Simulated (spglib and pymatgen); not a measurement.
SrTl₂Pt: a form to analyse

```yaml
crystal:
  lattice:
    - [2.20986, -5.59753, 0.00000]
    - [2.20986, 5.59753, 0.00000]
    - [0.00000, 0.00000, 8.36383]
  atoms:
    - { symbol: Sr, position: [0.56504, 0.43496, 0.25000] }
    - { symbol: Sr, position: [0.43496, 0.56504, 0.75000] }
    - { symbol: Tl, position: [0.85390, 0.14610, 0.05112] }
    - { symbol: Tl, position: [0.14610, 0.85390, 0.94888] }
    - { symbol: Tl, position: [0.14610, 0.85390, 0.55112] }
    - { symbol: Tl, position: [0.85390, 0.14610, 0.44888] }
    - { symbol: Pt, position: [0.27872, 0.72128, 0.25000] }
    - { symbol: Pt, position: [0.72128, 0.27872, 0.75000] }
```

Problem. Write the same structure as an XYZ file.

Solution. 
```xyz
8
Lattice="2.2099 -5.5975 0.0000 2.2099 5.5975 0.0000 0.0000 0.0000 8.3638" Properties=species:S:1:pos:R:3 pbc="T T T"
Sr     2.2099    -0.7281     2.0910
Sr     2.2099     0.7281     6.2729
Tl     2.2099    -3.9619     0.4276
Tl     2.2099     3.9619     7.9363
Tl     2.2099     3.9619     4.6095
Tl     2.2099    -3.9619     3.7544
Pt     2.2099     2.4772     2.0910
Pt     2.2099    -2.4772     6.2729
```

Coordinates from mp-1206544 of the Materials Project (computed, not measured). (spglib and pymatgen; tolerance 0.01 Å.)
